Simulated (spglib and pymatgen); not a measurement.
```cif
data_Ge4Sc4
_chemical_formula_sum 'Sc4 Ge4'
_space_group_name_H-M_alt 'Cmcm'
_space_group_IT_number 63
_space_group_name_Hall '-C 2c 2'
_cell_length_a 4.00969
_cell_length_b 10.10167
_cell_length_c 3.77495
_cell_angle_alpha 90.000
_cell_angle_beta 90.000
_cell_angle_gamma 90.000
loop_
_atom_site_label
_atom_site_type_symbol
_atom_site_symmetry_multiplicity
_atom_site_Wyckoff_symbol
_atom_site_fract_x
_atom_site_fract_y
_atom_site_fract_z
_atom_site_occupancy
Sc1 Sc 4 c 0.00000 0.13699 0.75000 1
Ge1 Ge 4 c 0.00000 0.58951 0.25000 1
```

Question: Describe the stacking of atomic layers parallel to (010) and the surface mesh of an ideal cut.

Answer: Surface mesh 3.775 Å × 4.010 Å, angle 90.0°, area 15.14 Å². The stacking repeats (up to a lateral shift) every 5.051 Å. Layers (atoms within 0.1 Å grouped), per mesh:

```csv
layer,height (Å),atoms,gap to next (Å)
1,0.00,Sc,0.48
2,0.48,Ge,1.81
3,2.29,Ge,0.48
4,2.77,Sc,2.28
```

The structure is the DFT-relaxed one (GGA, GGA+U or r2SCAN) of Materials Project entry mp-9970. (spglib and pymatgen; tolerance 0.01 Å.)
